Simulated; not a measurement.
# SnGe2 (model cell, started as cuprite): following an unstable mode, part 2 of 2

Aim: this structure of SnGe2 (model cell, started as cuprite) is to be tested for unstable modes, and one is followed downhill.

DFT PBEsol, scalar-relativistic, plane waves, PAW.

So far, highest frequency on the path or at a solved wavevector (cm⁻¹): step 2 (the dispersion) 259. Also lowest frequency on the path (cm⁻¹): step 2 -125.

The structure was built from a prototype and need not be the compound's stable phase.

### 5. Energy along the mode, all amplitudes (two of the runs are shown above)

An imaginary frequency means negative curvature, so the energy should fall and then rise again as anharmonic terms take over.

Numbers from this step:

* depth at the lowest point sampled: 366.6 meV/atom
* largest atomic shift at that point: 0.6 Å

The energy from the parent by largest atomic shift:

| largest atomic shift (Å) | energy from the parent (meV/atom) |
| --- | --- |
| 0.000 | 0 |
| 0.040 | -2.04 |
| 0.080 | -8.11 |
| 0.140 | -24.3 |
| 0.220 | -58.0 |
| 0.320 | -118 |
| 0.450 | -224 |
| 0.600 | -367 |

Displacement at unit largest shift by atom:

| atom | x (Å) | y (Å) | z (Å) | size |
| --- | --- | --- | --- | --- |
| Sn1 | 0.000 | 0.000 | 0.000 | 0.000 |
| Sn2 | 0.000 | 0.000 | 0.000 | 0.000 |
| Sn3 | 0.000 | 0.000 | 0.000 | 0.000 |
| Sn4 | 0.000 | 0.000 | 0.000 | 0.000 |
| Ge5 | 0.707 | -0.707 | 0.000 | 1.000 |
| Ge6 | -0.707 | 0.707 | 0.000 | 1.000 |
| Ge7 | -0.707 | 0.707 | 0.000 | 1.000 |
| Ge8 | 0.707 | -0.707 | 0.000 | 1.000 |
| Ge9 | -0.707 | -0.707 | 0.000 | 1.000 |
| Ge10 | 0.707 | 0.707 | 0.000 | 1.000 |
| Ge11 | 0.707 | 0.707 | 0.000 | 1.000 |
| Ge12 | -0.707 | -0.707 | 0.000 | 1.000 |

The lowest of the steps tried is the last one, at 0.6 Å, 367 meV/atom below the parent; the bottom of the well need not coincide with a step.

### 6. Relaxing from the distorted cell

Starting from the lowest point found, all atoms and the cell are let go, so that strain and other modes of the same symmetry can join in.

input.yaml reads:

```yaml
crystal:
  lattice:
    - [5.9457589544, 0.0, 0.0]
    - [0.0, 5.9457589544, 0.0]
    - [0.0, 0.0, 11.8915179088]
  atoms:
    - { symbol: Sn, position: [0.0, 0.0, 0.0] }
    - { symbol: Sn, position: [0.0, 0.0, 0.5] }
    - { symbol: Sn, position: [0.5, 0.5, 0.25] }
    - { symbol: Sn, position: [0.5, 0.5, 0.75] }
    - { symbol: Ge, position: [0.3213557465, 0.1786442535, 0.125] }
    - { symbol: Ge, position: [0.1786442535, 0.3213557465, 0.625] }
    - { symbol: Ge, position: [0.6786442535, 0.8213557465, 0.125] }
    - { symbol: Ge, position: [0.8213557465, 0.6786442535, 0.625] }
    - { symbol: Ge, position: [0.6786442535, 0.1786442535, 0.375] }
    - { symbol: Ge, position: [0.8213557465, 0.3213557465, 0.875] }
    - { symbol: Ge, position: [0.3213557465, 0.8213557465, 0.375] }
    - { symbol: Ge, position: [0.1786442535, 0.6786442535, 0.875] }
kpoints:
  mp_grid: { grid: [6, 6, 4] }
hamiltonian:
  xc: pbesol
scf:
  occupations: { method: methfessel_paxton, width: 0.2 }
output:
  forces: true
  stress: true
  eigenvalues: true
relax:
  adjacent_minimum: "off"
  f_tol: 0.002
  max_steps: 120
  cell: { stress_tol: 0.03 }
```

Command:

```bash
dft run input.yaml --threads 8 --pin off --max-ram 14336MiB --backend cpu --events-out ev --progress --plain --runs-dir out
```

Numbers of over 12 decimals in the logs are rounded to 6 here.

What it wrote:

```text
[...]
Crystal: 12 atoms, lattice volume = 420.390 Å³
Basis set: ecut = 420 eV, 8183 PW (Γ), exchange–correlation on 80×80×160 points (8 copies of the dense FFT grid, shifted against one another)
Bands: 101, of which v1, the nominal top of the filled ones, is band 84 counted from 1 (83 counted from 0)
Symmetry: 8 space group operations
[...]
k-points: 30 of 144 (time reversal used)
[...]
SCF iter   1: F=—  HF=-57817.503652 eV  |F-HF|=—  |Δ(HF+E_count)|=         —  Δρ=2.41e-3  dr2=3.60e-2  ethr=1.77e-3  ⟨swp⟩=6.4  Hψ=11244  notcnv=0
[...]
SCF iter   7: F=-57817.486902 eV  HF=-57817.486902 eV  |F-HF|=3.30e-8  |Δ(HF+E_count)|=   1.10e-7  S|Δr|=    0.00e0  Δρ=2.76e-6  dr2=4.38e-8  ethr=5.95e-11  ⟨swp⟩=10.0  Hψ=13935  notcnv=0
SCF 1 converged in 7 iterations: F = -57817.486902 eV  dr2 = 4.38e-8
[...]
relax step   1: F+E_penalty+E_count = -57817.48690157 eV  Δ(F+E_penalty+E_count) = +0.000e0 eV  max|allowed force component| = 1.177e0 eV/Å  Δτ_max = 0.0000 Å  P = -2.776 GPa  Ω = 420.390 Å³  (7 SCF iters, dr2 threshold 1.00e-7 eV, accepted)
Crystal: 12 atoms, lattice volume = 399.994 Å³
Basis set: ecut = 420 eV, 7835 PW (Γ), exchange–correlation on 80×80×160 points (8 copies of the dense FFT grid, shifted against one another)
[...]
SCF iter   7: F=-57820.079168 eV  HF=-57820.079168 eV  |F-HF|=4.62e-8  |Δ(HF+E_count)|=   1.63e-7  S|Δr|=    0.00e0  Δρ=4.64e-6  dr2=1.42e-7  ethr=7.14e-10  ⟨swp⟩=7.4  Hψ=11810  notcnv=0
SCF 2 converged in 7 iterations: F = -57820.079168 eV  dr2 = 1.42e-7
[...]
relax step   2: F+E_penalty+E_count = -57820.07916792 eV  Δ(F+E_penalty+E_count) = -2.592e0 eV  max|allowed force component| = 1.062e0 eV/Å  Δτ_max = 0.1950 Å  P = -2.091 GPa  Ω = 399.994 Å³  energy of the carried Pulay correction = +2.643e-3 eV  (7 SCF iters, dr2 threshold 1.20e-6 eV, accepted)
Crystal: 12 atoms, lattice volume = 384.002 Å³
Basis set: ecut = 420 eV, 7507 PW (Γ), exchange–correlation on 80×80×160 points (8 copies of the dense FFT grid, shifted against one another)
[...]
SCF iter   7: F=-57821.349851 eV  HF=-57821.349851 eV  |F-HF|=8.87e-8  |Δ(HF+E_count)|=   1.09e-6  S|Δr|=    0.00e0  Δρ=7.53e-6  dr2=2.46e-7  ethr=7.14e-10  ⟨swp⟩=8.1  Hψ=12151  notcnv=0
SCF 3 converged in 7 iterations: F = -57821.349851 eV  dr2 = 2.46e-7
[...]
relax step   3: F+E_penalty+E_count = -57821.34985146 eV  Δ(F+E_penalty+E_count) = -1.271e0 eV  max|allowed force component| = 1.584e0 eV/Å  Δτ_max = 0.1950 Å  P = +0.764 GPa  Ω = 384.002 Å³  energy of the carried Pulay correction = +4.809e-3 eV  (7 SCF iters, dr2 threshold 1.20e-6 eV, accepted)
[...]
relax step   4: F+E_penalty+E_count = -57822.94409937 eV  Δ(F+E_penalty+E_count) = -1.594e0 eV  max|allowed force component| = 8.169e-1 eV/Å  Δτ_max = 0.1934 Å  P = +0.635 GPa  Ω = 378.632 Å³  energy of the carried Pulay correction = +5.556e-3 eV  (6 SCF iters, dr2 threshold 1.20e-6 eV, accepted)
[...]
relax step   5: F+E_penalty+E_count = -57823.27192806 eV  Δ(F+E_penalty+E_count) = -3.278e-1 eV  max|allowed force component| = 2.193e-1 eV/Å  Δτ_max = 0.1452 Å  P = +0.560 GPa  Ω = 378.955 Å³  energy of the carried Pulay correction = +5.511e-3 eV  (7 SCF iters, dr2 threshold 1.20e-6 eV, accepted)
[...]
relax step   6: F+E_penalty+E_count = -57823.29880536 eV  Δ(F+E_penalty+E_count) = -2.688e-2 eV  max|allowed force component| = 1.502e-1 eV/Å  Δτ_max = 0.0245 Å  P = -0.090 GPa  Ω = 382.659 Å³  energy of the carried Pulay correction = +4.995e-3 eV  (6 SCF iters, dr2 threshold 1.20e-6 eV, accepted)
[...]
relax step   7: F+E_penalty+E_count = -57823.30142113 eV  Δ(F+E_penalty+E_count) = -2.616e-3 eV  max|allowed force component| = 1.045e-1 eV/Å  Δτ_max = 0.0092 Å  P = -0.172 GPa  Ω = 383.771 Å³  energy of the carried Pulay correction = +4.841e-3 eV  (5 SCF iters, dr2 threshold 1.20e-6 eV, accepted)
[...]
relax step   8: F+E_penalty+E_count = -57823.28925832 eV  Δ(F+E_penalty+E_count) = +1.216e-2 eV  max|allowed force component| = 2.132e-1 eV/Å  Δτ_max = 0.0163 Å  P = +0.159 GPa  Ω = 382.935 Å³  energy of the carried Pulay correction = +4.957e-3 eV  (6 SCF iters, dr2 threshold 6.83e-7 eV, rejected (line search))
[...]
relax step   9: F+E_penalty+E_count = -57823.30607359 eV  Δ(F+E_penalty+E_count) = -4.652e-3 eV  max|allowed force component| = 9.037e-4 eV/Å  Δτ_max = 0.0060 Å  P = +0.013 GPa  Ω = 382.616 Å³  energy of the carried Pulay correction = +5.001e-3 eV  (9 SCF iters, accepted)
[...]
SCF iter   7: F=-57823.301129 eV  HF=-57823.301129 eV  |F-HF|=2.18e-11  |Δ(HF+E_count)|=  2.91e-11  S|Δr|=    0.00e0  Δρ=4.61e-8  dr2=7.46e-12  ethr=1.00e-12  ⟨swp⟩=5.5  Hψ=9787  notcnv=0
SCF 10 converged in 7 iterations: F = -57823.301129 eV  dr2 = 7.46e-12
relax step  10: F+E_penalty+E_count = -57823.30112876 eV  Δ(F+E_penalty+E_count) = +4.945e-3 eV  max|allowed force component| = 8.303e-4 eV/Å  Δτ_max = 0.0000 Å  P = +0.014 GPa  Ω = 382.616 Å³  stress off target by 1.95e-2 GPa  SCF on the basis re-selected at this cell (its energy is not comparable with the rows above)  (7 SCF iters)
basis re-selected at this cell: Δ(F+E_penalty+E_count) = +4.945e-3 eV, ΔP = +0.001 GPa vs the last step (what re-selecting the basis moved, of the pressure what is left beyond the Pulay correction that the steps carried, after the strain that the cell walked since its last selection, with what the two solves' SCF thresholds leave and, on support functions, any second-order correction that the steps lacked; it is no m [...]
SCF converged after 7 iterations
[...]
Free energy (F): -57823.301129 eV
[...]
Internal energy: -57823.306800 eV  (E = F + TS)
E sigma→0 (E₀):  -57823.302546 eV
Entropy (-TS):   0.005671 eV (0.473 meV/atom)
Fermi energy:    5.700089 eV
[...]
--- Forces (eV/Å), atoms counted from 1 ---
  atom   1  Sn     0.00000000    -0.00000000     0.00000000
  atom   2  Sn     0.00000000     0.00000000    -0.00000000
  atom   3  Sn     0.00000000     0.00000000     0.00000000
  atom   4  Sn     0.00000000     0.00000000     0.00000000
  atom   5  Ge    -0.00007048     0.00083034    -0.00008005
  atom   6  Ge     0.00083034    -0.00007048    -0.00008005
  atom   7  Ge     0.00007048    -0.00083034    -0.00008005
  atom   8  Ge    -0.00083034     0.00007048    -0.00008005
  atom   9  Ge     0.00007048     0.00083034     0.00008005
  atom  10  Ge    -0.00083034    -0.00007048     0.00008005
  atom  11  Ge    -0.00007048    -0.00083034     0.00008005
  atom  12  Ge     0.00083034     0.00007048     0.00008005
  max |Σ_I F_I| component: 5.58e-17 eV/Å
--- Stress (GPa, compression-positive) ---
        0.019467       0.000000       0.000000
        0.000000       0.019467      -0.000000
        0.000000      -0.000000       0.004209
  P = ⅓ Tr σ = 0.0144 GPa (0.144 kbar)
--- Band table (eV; the first three rows and the last of 30) ---
  k-point 0: bands = [... 80 lower, 4.7323, 4.8628, 4.9245, 4.9245, 6.1909, 6.2286, 6.9388, 6.9388, ... 13 higher]
  k-point 1: bands = [... 80 lower, 4.7108, 4.8434, 5.1227, 5.1227, 6.4115, 6.4899, 7.0516, 7.0516, ... 13 higher]
  k-point 2: bands = [... 80 lower, 4.7660, 4.7660, 5.2690, 5.2690, 6.7409, 6.7409, 7.3923, 7.3923, ... 13 higher]
  k-point 29: bands = [... 80 lower, 5.3401, 5.3401, 5.4947, 5.4947, 6.1110, 6.1110, 8.1200, 8.1200, ... 13 higher]
--- Relaxed structure (9 steps of the walk, 8 accepted, 1 SCFs on fresh bases) ---
  F+E_penalty+E_count = -57823.30112876 eV   max|allowed force component| = 8.303e-4 eV/Å   (the final SCF, on the basis selected at the relaxed cell)
  cell:  # Å, volume = 382.6160 Å³
    - [5.712809, 0.0, 0.0]
    - [0.0, 5.712809, 0]
    - [0.0, 0, 11.723673]
  atoms:
    - { symbol: Sn, position: [9.725270787020788e-19, -4.624014857842524e-19, -5.652813644955833e-19] }
    - { symbol: Sn, position: [9.72527078702079e-19, -4.624014857842525e-19, 0.5] }
    - { symbol: Sn, position: [0.5, 0.5, 0.25] }
    - { symbol: Sn, position: [0.5, 0.5, 0.750000] }
    - { symbol: Ge, position: [0.310539, 0.107346, 0.156358] }
    - { symbol: Ge, position: [0.107346, 0.310539, 0.656358] }
    - { symbol: Ge, position: [0.689461, 0.892654, 0.156358] }
    - { symbol: Ge, position: [0.892654, 0.689461, 0.656358] }
    - { symbol: Ge, position: [0.689461, 0.107346, 0.343642] }
    - { symbol: Ge, position: [0.892654, 0.310539, 0.843642] }
    - { symbol: Ge, position: [0.310539, 0.892654, 0.343642] }
    - { symbol: Ge, position: [0.107346, 0.689461, 0.843642] }
```

It took 5.5 min on 8 threads of Arm Neoverse N1, shared host; peak memory 2.4 GiB; 43 min of CPU time.

The steps of the relaxation:

| step | energy less that of the first step (eV) | largest force component (eV/Å) | pressure (GPa) | volume (Å³) |
| --- | --- | --- | --- | --- |
| 1 | 0.0000 | 1.1774 | -2.78 | 420.39 |
| 2 | -2.5923 | 1.0616 | -2.09 | 399.99 |
| 3 | -3.8629 | 1.5844 | 0.76 | 384.00 |
| 4 | -5.4572 | 0.8169 | 0.63 | 378.63 |
| 5 | -5.7850 | 0.2193 | 0.56 | 378.96 |
| 6 | -5.8119 | 0.1502 | -0.09 | 382.66 |
| 7 | -5.8145 | 0.1045 | -0.17 | 383.77 |
| 8 | -5.8024 | 0.2132 | 0.16 | 382.94 |
| 9 | -5.8192 | 0.0009 | 0.01 | 382.62 |
| 10* | -5.8142 | 0.0008 | 0.01 | 382.62 |

Relaxation steps marked * repeat the geometry before them on a plane-wave basis chosen anew for their cell, so energy and pressure can jump there. Relaxation step 8 was tried and not accepted.

Forces are held to the 8 operations that the run works with; a distortion that breaks them can't arise in this run.

| conventional cell, symmetrised | before | after | change |
| --- | --- | --- | --- |
| a (Å) | 5.946 | 5.713 | -3.9 % |
| b (Å) | 5.946 | 5.713 | -3.9 % |
| c (Å) | 11.892 | 11.724 | -1.4 % |
| volume (Å³/atom) | 35.03 | 31.88 | -9.0 % |

The atoms that moved most (Å, as changes of fractional coordinates times the final cell):

| atom | dx | dy | dz | length |
| --- | --- | --- | --- | --- |
| Ge8 | 0.407 | 0.062 | 0.368 | 0.552 |
| Ge6 | -0.407 | -0.062 | 0.368 | 0.552 |
| Ge11 | -0.062 | 0.407 | -0.368 | 0.552 |
| Ge5 | -0.062 | -0.407 | 0.368 | 0.552 |
| Ge9 | 0.062 | -0.407 | -0.368 | 0.552 |
| Ge7 | 0.062 | 0.407 | 0.368 | 0.552 |
| Ge12 | -0.407 | 0.062 | -0.368 | 0.552 |
| Ge10 | 0.407 | -0.062 | -0.368 | 0.552 |

The relaxed structure:

```xyz
12
Lattice="5.7128 0.0000 0.0000 0.0000 5.7128 0.0000 0.0000 0.0000 11.7237" Properties=species:S:1:pos:R:3 pbc="T T T"
Sn    0.0000    0.0000    0.0000
Sn    0.0000    0.0000    5.8618
Sn    2.8564    2.8564    2.9309
Sn    2.8564    2.8564    8.7928
Ge    1.7741    0.6132    1.8331
Ge    0.6132    1.7741    7.6949
Ge    3.9388    5.0996    1.8331
Ge    5.0996    3.9388    7.6949
Ge    3.9388    0.6132    4.0288
Ge    5.0996    1.7741    9.8906
Ge    1.7741    5.0996    4.0288
Ge    0.6132    3.9388    9.8906
```

Numbers from this step:

| Item | Value |
| --- | --- |
| pressure | 0.01438 GPa |
| volume per atom | 31.88 Å³ |

The distorted start has space group P-42c; the relaxation ends in P-42c.

### 7. Outcome

```
unstable mode of the parent                                                      : q = (0, 0, -0.5), 119i cm⁻¹
depth at the lowest point sampled                                                : 367 meV/atom
largest atomic shift at that point                                               : 0.6 Å
space group reached (within 0.01 Å)                                              : P-42c
energy gained over the parent (first relaxation, on the mesh of the frozen mode) : 851 meV/atom
volume per atom, phase reached                                                   : 31.9 Å³
```

In words: Along this mode the structure falls into P-42c, 851 meV/atom below the parent. At the parent's cell the well is 366.6 meV/atom deep on the steps tried, with its lowest point at a shift of 0.6 Å. That is the last step tried, so the steps alone don't bracket the bottom of the well. Relaxing atoms and cell changes the gain by +484.59 meV/atom against the lowest step (energies at zero smearing). The modes of the phase reached were not computed on this path. Of the 4 patterns followed to their end from this parent, this one ends 95.9 meV/atom above the lowest, Ibam. Each path keeps the symmetry of its pattern, so a lower phase may lie along a pattern not tried. With no gap, or one that is small against the smearing, the frequencies hang on the k mesh and the smearing, most of all near Kohn anomalies. Spin-orbit coupling is left out, which can matter for the heavy elements here. The starting cell was built on a prototype and not taken from a measurement, so the phase need not exist.

[Logs are printed without paths, hosts, clocks, repeated set-up lines and the standing remarks that a program may print on its own settings, such as how far it seeks lower states.]

[Hosts, paths, dates, database ids (printed as entryN), source tags and the programs' standing remarks are cut or masked in the printed files.]
